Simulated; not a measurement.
The lowest doublet and quartet of FSi (SMILES F[Si]); geometries from B3LYP-D3(BJ)/def2-TZVP, each state relaxed from the structure named, with no frequency check.
Doublet (charge 0, multiplicity 2):
```xyz
2

F      0.00000     0.00000    -0.98546
Si     0.00000     0.00000     0.63351
```

A positive gap puts the quartet lower; no zero-point energy. U- takes an unrestricted doublet. The quartet is unrestricted in single-reference levels.

Frozen-core correlation.

Programs: an electronic-structure code (Gaussian orbitals). Each number belongs to the level named beside it.

**Question.** What gap E(doublet) − E(quartet), vertical, at the doublet's geometry does U-HF/cc-pV(T+d)Z give?

**Answer.** -2.48 eV

**Question.** What is the computed gap E(doublet) − E(quartet), vertical, at the doublet's geometry (U-PBE/def2-TZVPP)?

**Answer.** -3.58 eV

**Question.** What is the computed gap E(doublet) − E(quartet), vertical, at the doublet's geometry (U-CCSD(T)/cc-pV(D+d)Z)?

**Answer.** -3.50 eV

The program is a quantum-chemistry and plane-wave code.
